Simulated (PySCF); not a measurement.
Gas-phase reaction: 3 H2Se + 4 CH3 + 2 C ⇌ 3 Se(CH3)2

Energies from PySCF, thermal terms from the rigid-rotor harmonic-oscillator model, ideal gas at 1 bar. † marks an energy on the PBE0/def2-TZVP geometry and frequencies; other levels use their own. 6-31G* has spherical d functions here. Open shells (unrestricted): CH3 (multiplicity 2), C (multiplicity 3, electronic degeneracy 9); the rest are closed-shell singlets. Spin-orbit splitting is ignored; it lowers the true energy and changes the entropy of C. B3LYP is the form with VWN-RPA correlation. Se: all electrons, no relativistic terms. The harmonic model lacks anharmonicity and excited electronic states, which grow with temperature; levels with a mode under 35 cm⁻¹ are left out. Internal rotation in Se(CH3)2 is treated as a harmonic vibration of one conformer, which makes the entropy rough.

ΔH° and ΔS° at 298 K: B3LYP/6-31G* -2075 kJ, -854 J/K; PBE/def2-TZVP† -2171 kJ, -853 J/K; PBE0/def2-SVP† -2149 kJ, -853 J/K; PBE0/def2-TZVP -2123 kJ, -853 J/K.

### Question
With the heat capacities included, give log10 K (1 bar) at 800, 1000, 1200, 1600, 2000 K from B3LYP/6-31G*, PBE/def2-TZVP†, PBE0/def2-SVP†, PBE0/def2-TZVP.

### Answer
```
T (K)  B3LYP/6-31G*  PBE/def2-TZVP†  PBE0/def2-SVP†  PBE0/def2-TZVP
-----  ------------  --------------  --------------  --------------
800            90.1            96.5            95.0            93.3
1000           62.9            68.0            66.9            65.5
1200           44.8            49.1            48.2            47.0
1600           22.4            25.7            24.9            24.1
2000            9.0            11.7            11.1            10.5
```
